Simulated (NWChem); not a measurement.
|  | SMILES | formula | geometry optimised at |
|---|---|---|---|
| A | CB(F)OC=O | C2H4BFO2 | PBE0/def2-SVP |
| B | CB(F)NC | C2H7BFN | B3LYP/6-31G* (spherical d) |
| C | O=CB(O)CF | C2H4BFO2 | PBE0/def2-SVP |
| D | O=CCB(O)F | C2H4BFO2 | PBE0/def2-SVP |

Question: Rank by dipole moment, lowest first, as NWChem gives it at B3LYP/def2-TZVP. Flexible species stand in one conformer each, which need not be the lowest.

Answer: A (0.39 D), C (1.46 D), B (2.21 D), D (3.27 D)
